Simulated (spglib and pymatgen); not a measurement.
Space group Immm (No. 71); a = 3.999 Å, b = 4.293 Å, c = 25.266 Å, α = β = γ = 90.00°

```csv
atom,site,symmetry,x,y,z
Ce,4j,mm2,0.0000,0.5000,0.1454
Ce,2a,mmm,0.0000,0.0000,0.0000
Ge,4j,mm2,0.5000,0.0000,0.1957
Ge,4i,mm2,0.0000,0.0000,0.4509
Rh,4j,mm2,0.5000,0.0000,0.0977
Rh,4i,mm2,0.0000,0.0000,0.2518
```

All Ge atoms are moved by 0.15 Å along [110], the rest is kept.

Task: Give the symmetry of the changed crystal and its independent sites.

Result: Monoclinic, point group m (order 2, from 8), Pearson symbol mS22. (No energy is implied.) Sites in one of the equivalent settings:

Space group Cm (No. 8); a = 5.867 Å, b = 25.266 Å, c = 3.999 Å, α = γ = 90.00°, β = 132.97°

```csv
atom,site,symmetry,x,y,z
Ce,4b,1,0.5000,0.1454,0.5000
Ce,2a,m,0.0000,0.0000,0.0000
Ge,4b,1,0.4744,0.3043,0.5000
Ge,4b,1,0.4744,0.0491,0.0000
Rh,4b,1,0.5000,0.4023,0.5000
Rh,4b,1,0.0000,0.2518,0.0000
```

The structure is the DFT-relaxed one (GGA, GGA+U or r2SCAN) of Materials Project entry mp-1206300. By spglib and pymatgen, symprec 0.01 Å.
